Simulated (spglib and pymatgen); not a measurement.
Space group Fmmm (No. 69); a = 7.5998 Å, b = 9.1479 Å, c = 15.7628 Å, α = 90.00°, β = 90.00°, γ = 90.00°

```tsv
atom	site	symmetry	x	y	z
Eu	8g	2mm	0.2415	0.0000	0.0000
Eu	8f	222	0.2500	0.2500	0.2500
Zn	16m	m..	0.0000	0.2528	0.0832
Zn	8i	mm2	0.0000	0.0000	0.1674
Ge	8i	mm2	0.0000	0.0000	0.3356
```

### Question
Compute the powder pattern for Cu Kα radiation (λ = 1.54184 Å).

### Answer
Simulated powder pattern, Cu Kα, λ = 1.54184 Å (kinematic, ideal powder, no thermal factors, no anomalous dispersion; the 30 strongest lines at most, above 1 %, up to 2θ = 90°):

```tsv
2θ (°)	I/Imax (%)	hkl
22.47	16	(022)
22.56	7.6	(004)
32.68	100	(222)
32.74	51	(204)
39.40	26	(040)
39.56	52	(026)
45.88	2.5	(044)
46.07	1.3	(008)
47.88	15	(400)
52.13	27	(244)
52.30	13	(208)
53.50	3.2	(422)
53.55	1.5	(404)
62.00	1.1	(062)
62.19	1.2	(048)+(511)
63.68	12	(440)
63.79	24	(426)
67.22	12	(262)
67.40	12	(248)
67.51	12	(2 2 10)
68.47	1.5	(444)
71.55	8.7	(066)
71.87	4.3	(0 0 12)
79.45	7.3	(622)
79.48	3.7	(604)
82.11	1.0	(448)
84.78	2.8	(080)
85.19	5.5	(0 4 12)+(519)
```

The structure is the DFT-relaxed one (GGA, GGA+U or r2SCAN) of Materials Project entry mp-1103721. Analysis: spglib and pymatgen, 0.01 Å.
